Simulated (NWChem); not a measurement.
|  | SMILES | formula | geometry optimised at |
|---|---|---|---|
| A | C[O][InH][OH] | CH5InO2 | PBE-D3(BJ)/def2-SVP |
| B | [O]=[Ti]([F])[F] | TiOF2 | PBE0/def2-SVP |
| C | [O+]#[C-]->[Ag][SH] | CHAgOS | PBE-D3(BJ)/def2-SVP |
| D | OB(CF)C=O | C2H4BFO2 | PBE0/def2-SVP |

Task: Rank by vertical ionisation energy (ΔSCF), lowest first, as NWChem gives it at PBE/def2-SVP; def2 core potentials past Kr. Flexible species stand in one conformer each, which need not be the lowest.

Result: C (8.50 eV), A (8.91 eV), D (9.12 eV), B (11.80 eV)
